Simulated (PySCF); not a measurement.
Gas-phase reaction: 3 OH + O₃ → 3 HO₂

Computed with PySCF and rigid-rotor harmonic-oscillator thermochemistry at 1 bar. Table values come from the NASA 1993 polynomials. After a fit of one offset per element over all species, the range-separated, M06-2X, PBE0/def2-QZVP and CCSD(T)/def2-TZVPP enthalpies, where run, lie to one side of the table for O₃ (+19 kJ/mol): a fault of the table's entry, another state or a shared error of the levels is possible; this was not checked at source. † marks an energy on the PBE0/def2-TZVP geometry and frequencies. CCSD(T) freezes the core. Open shells (unrestricted): OH (multiplicity 2, electronic degeneracy 4), HO₂ (multiplicity 2); the rest are closed-shell singlets. Spin-orbit splitting is ignored; it lowers the true energy and changes the entropy of OH. B3LYP is the form with VWN-RPA correlation. CCSD(T) isn't extrapolated to the basis-set limit; its ΔH°(298 K) is -224.1 kJ in def2-SVP and -219.1 kJ in def2-TZVPP. The harmonic model lacks anharmonicity and excited electronic states, which grow with temperature; levels with a mode under 35 cm⁻¹ are left out. Strong static correlation: O₃. The table's entry may be an old estimate for OH, HO₂ (not checked at source). Warning, large T1 diagnostic: O₃ (CCSD(T)/def2-SVP†).

log10 K (1 bar standard state):

```json
[
 {"T (K)": "500", "table": "17.7", "B3LYP/def2-TZVP†": "22.8", "BLYP/def2-TZVP†": "22.1", "CCSD(T)/def2-SVP†": "17.9", "M06-2X/def2-TZVP†": "25.3"},
 {"T (K)": "600", "table": "13.7", "B3LYP/def2-TZVP†": "18.0", "BLYP/def2-TZVP†": "17.4", "CCSD(T)/def2-SVP†": "13.9", "M06-2X/def2-TZVP†": "20.1"},
 {"T (K)": "1200", "table": "3.7", "B3LYP/def2-TZVP†": "5.9", "BLYP/def2-TZVP†": "5.6", "CCSD(T)/def2-SVP†": "3.8", "M06-2X/def2-TZVP†": "6.9"},
 {"T (K)": "1800", "table": "0.4", "B3LYP/def2-TZVP†": "1.8", "BLYP/def2-TZVP†": "1.6", "CCSD(T)/def2-SVP†": "0.5", "M06-2X/def2-TZVP†": "2.5"},
 {"T (K)": "2000", "table": "-0.3", "B3LYP/def2-TZVP†": "1.0", "BLYP/def2-TZVP†": "0.8", "CCSD(T)/def2-SVP†": "-0.2", "M06-2X/def2-TZVP†": "1.6"}
]
```
Ten kJ in ΔG° is worth 1.04 decades in K at 500 K and 0.26 at 2000 K.
